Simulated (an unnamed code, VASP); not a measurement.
# SnTe2: VASP beside the unnamed code, part 2 of 2

One calculation is typed for both programs; each brings its own data sets. How far apart do they land? The cell is taken from a series of runs on this material, whose earlier steps may have relaxed, scaled, displaced or heated it; both programs get it as it stands.

VASP 6.6.1 and the unnamed code.

So far. Step 2 (VASP: single point, PBEsol, pair 1): The run ends at a pressure of 0.02 GPa, with forces up to 0.046 eV/Å.

## Step 5: unnamed code: single point, PBEsol, pair 2

Level of this step: the unnamed code beside VASP: Kohn-Sham DFT, plane waves, PBEsol (unnamed code).

A single point takes one fixed geometry, so differences don't come from the geometry; what else differs is listed under the comparison.

The cell is taken from a series of runs on this material, whose earlier steps may have relaxed, scaled, displaced or heated it; both programs get it as it stands.

Input file input.yaml:

```yaml
crystal:
  lattice:
    - [3.716222453, 0.0, 0.0]
    - [1.8581112265, 9.6550291513, 0.0]
    - [0.0, 0.0, 32.5772407938]
  atoms:
    - { symbol: Sn, position: [0.8888888889, 0.2222222222, 0.3137159487] }
    - { symbol: Sn, position: [0.2222222222, 0.5555555556, 0.30656403] }
    - { symbol: Sn, position: [0.5555555556, 0.8888888889, 0.3006083103] }
    - { symbol: Te, position: [0.4548613823, 0.0902772354, 0.374673416] }
    - { symbol: Te, position: [0.7740409464, 0.4519181073, 0.3738444583] }
    - { symbol: Te, position: [0.1044308691, 0.7911382617, 0.368353917] }
    - { symbol: Te, position: [0.4340275066, 0.1319449868, 0.2440177949] }
    - { symbol: Te, position: [0.7815146092, 0.4369707816, 0.2431888373] }
    - { symbol: Te, position: [0.1177913531, 0.7644172938, 0.237698296] }
  periodic: [true, true, false]
kpoints:
  mp_grid: { grid: [10, 10, 1] }
hamiltonian:
  xc: pbesol
scf:
  occupations: { method: methfessel_paxton, width: 0.15 }
output:
  forces: true
  stress: true
  eigenvalues: true
```

Launch:

```sh
$ dft run input.yaml --threads 8 --pin off --max-ram 14336MiB --backend cpu --events-out ev --progress --plain --runs-dir out
```

Numbers of over 12 decimals in the logs are rounded to 6 here.

Log:

```text
[...]
Crystal: 9 atoms, lattice volume = 1168.879 Å³
Basis set: ecut = 420 eV, 22923 PW (Γ), exchange–correlation on 50×144×450 points (8 copies of the dense FFT grid, shifted against one another)
Bands: 83, of which v1, the nominal top of the filled ones, is band 69 counted from 1 (68 counted from 0)
Symmetry: 2 space group operations
[...]
k-point 1: bands = [... 65 lower, -4.7294, -4.6497, -4.5708, -4.1593, -4.0274, -3.7802, -3.6553, -2.8110, ... 10 higher]
  k-point 2: bands = [... 65 lower, -4.9252, -4.5405, -4.4409, -4.2400, -4.0322, -3.9230, -3.7154, -2.8357, ... 10 higher]
  k-point 30: bands = [... 65 lower, -6.0618, -6.0158, -5.9454, -5.8248, -5.6033, -5.3716, -5.0679, -3.3331, ... 10 higher]
  ° read free of the cell's end (the report's vacuum.weakly_bound_levels)
[key lines of the parts left out:]
SCF converged after 7 iterations
Free energy (F): -59257.290221 eV
Fermi energy:    -4.895563 eV
P = ½ c Tr σ = 0.1606 N/m
```

Wall time 44 s (8 threads of Arm Neoverse V2, shared host).

## Step 6: VASP: single point, PBEsol, pair 2

The same cell, functional, mesh and smearing now go to VASP, with its own data sets.

Input file INCAR:

```
SYSTEM = SnTe2
PREC = Accurate
ENCUT = 400
EDIFF = 1E-06
NELM = 120
ISMEAR = 1
SIGMA = 0.15
LREAL = .FALSE.
ALGO = Normal
GGA = PS
NBANDS = 48
LORBIT = 11
LWAVE = .FALSE.
LCHARG = .FALSE.
ISIF = 2
LDIPOL = .TRUE.
IDIPOL = 3
DIPOL = 0.5 0.5 0.307
LVHAR = .TRUE.
LASPH = .TRUE.
GGA_COMPAT = .FALSE.
NELMDL = -8
KPAR = 2
```

Input file POSCAR:

```
SnTe2
1.0
    3.7162224530      0.0000000000      0.0000000000
    1.8581112265      9.6550291513      0.0000000000
    0.0000000000      0.0000000000     32.5772407938
Sn Te
3 6
Direct
    0.8888888889      0.2222222222      0.3137159487
    0.2222222222      0.5555555556      0.3065640300
    0.5555555556      0.8888888889      0.3006083103
    0.4548613823      0.0902772354      0.3746734160
    0.7740409464      0.4519181073      0.3738444583
    0.1044308691      0.7911382617      0.3683539170
    0.4340275066      0.1319449868      0.2440177949
    0.7815146092      0.4369707816      0.2431888373
    0.1177913531      0.7644172938      0.2376982960
```

Input file KPOINTS:

```
Automatic mesh
0
Gamma
10 10 1
0 0 0
```

The projector-augmented-wave data sets are Sn_d and Te (PBE family, release 64).

Launch:

```sh
$ mpirun -np 2 vasp_std
```

Log:

```text
[banner, memory and clock lines left out]
running    2 mpi-ranks, on    1 nodes
[...]
[... a notice as in an earlier step ...]

 LDA part: xc-table for (Slater+PW92), standard interpolation
 POSCAR, INCAR and KPOINTS ok, starting setup
[...]
entering main loop
       N       E                     dE             d eps       ncg     rms          rms(c)
DAV:   1     0.545235601875E+03    0.54524E+03   -0.26612E+04  3624   0.999E+02
DAV:   2     0.276702989880E+02   -0.51757E+03   -0.50762E+03  3976   0.242E+02
DAV:   3    -0.305053958102E+02   -0.58176E+02   -0.57703E+02  3760   0.993E+01
DAV:   4    -0.329356280465E+02   -0.24302E+01   -0.24217E+01  4056   0.233E+01
[...]
DAV:  26    -0.327898170386E+02   -0.31652E-05   -0.24075E-08  2152   0.934E-04    0.429E-04
DAV:  27    -0.327898203206E+02   -0.32821E-05   -0.41333E-08  2032   0.841E-04    0.289E-04
DAV:  28    -0.327898209036E+02   -0.58302E-06    0.69349E-10  2080   0.497E-04
   1 F= -.32789821E+02 E0= -.32787249E+02  d E =-.771659E-02
```

From OUTCAR (step 6):

```text
  Total        0.4375647      0.3097371      0.2829020      0.0000000     -0.0659409      0.0000000
  in kB        0.5997679      0.4245553      0.3877725      0.0000000     -0.0903849      0.0000000
  external PRESSURE =       0.4706986 kB  Pullay stress =       0.0000000 kB

 POSITION                                       TOTAL-FORCE (eV/Angst)
 -----------------------------------------------------------------------------------
      3.71622      2.14556     10.22000        -0.000000     -0.052003      0.046462
      1.85811      5.36391      9.98701         0.000000      0.021861      0.015122
      3.71622      8.58225      9.79299        -0.000000     -0.019192     -0.085804
      1.85811      0.87163     12.20583        -0.000000     -0.004679      0.067068
      3.71622      4.36328     12.17882        -0.000000     -0.017850      0.046757
      1.85811      7.63846     11.99995        -0.000000      0.033288     -0.029054
      1.85811      1.27393      7.94943        -0.000000      0.069496      0.049603
      3.71622      4.21897      7.92242        -0.000000     -0.018105     -0.082673
      1.85811      7.38047      7.74355        -0.000000     -0.012817     -0.027481
 -----------------------------------------------------------------------------------
    total drift:                                0.000078      0.000096     -0.000120

  FREE ENERGIE OF THE ION-ELECTRON SYSTEM (eV)
  ---------------------------------------------------
  free  energy   TOTEN  =       -32.7898209036 eV

  energy  without entropy=      -32.7821043181  energy(sigma->0) =      -32.78724871

[... 2 parts as in an earlier step ...]

[... 1 further part left out ...]
[key lines of the parts left out:]
E-fermi :  -2.2315
```

The run ends at a pressure of 0.05 GPa, with forces up to 0.088 eV/Å.

## Step 7: Comparison

What differs besides the data sets and the points named for the pairs above, as far as they apply: the data sets hold 138 valence electrons in the unnamed code (on its default PAW (the set named soft_2) files) and 78 in VASP. Total energies have different zeros and are not compared.

Forces (eV/Å; atoms numbered as in POSCAR):

```tsv
atom	unnamed code x, y, z	VASP x, y, z
Sn1	0.000, -0.052, 0.048	0.000, -0.052, 0.046
Sn2	0.000, 0.021, 0.014	0.000, 0.022, 0.015
Sn3	0.000, -0.021, -0.086	0.000, -0.019, -0.086
Te4	0.000, -0.004, 0.055	0.000, -0.005, 0.067
Te5	0.000, -0.019, 0.033	0.000, -0.018, 0.047
Te6	0.000, 0.035, -0.041	0.000, 0.033, -0.029
Te7	0.000, 0.069, 0.062	0.000, 0.069, 0.050
Te8	0.000, -0.017, -0.070	0.000, -0.018, -0.083
Te9	0.000, -0.013, -0.014	0.000, -0.013, -0.027
```

The forces differ by 6.0 meV/Å r.m.s., which is 16.2 % of the r.m.s. force of 0.037 eV/Å (both taken over all components). Where the cell holds vacuum, a pressure given here is an average over it and none of the material.

## Step 8: What came out

| Item | Value |
| --- | --- |
| r.m.s. force difference (single point, PBEsol, pair 1) | 6.1 meV/Å |
| r.m.s. force difference (single point, PBEsol, pair 2) | 6.0 meV/Å |

What this shows: The r.m.s. force difference is 6.1 meV/Å (single point, PBEsol, pair 1), within the 12 meV/Å picked in this series as the mark of a large difference. The data sets hold unlike numbers of valence electrons (138 in the unnamed code and 78 in VASP), so part of the differences may come from the potentials. Such differences can come from data sets, numerical settings and the points named under the comparisons, not from the functional's error against experiment.

[Lines on the potential files, build, host, timing and source positions are cut from VASP's logs without a mark.]

[Logs are printed without paths, hosts, clocks, repeated set-up lines and the standing remarks that a program may print on its own settings, such as how far it seeks lower states.]

[Hosts, paths, dates, database ids (printed as entryN), source tags and the programs' standing remarks are cut or masked in the printed files.]

[VASP runs that did not converge can be left out without a line of their own.]
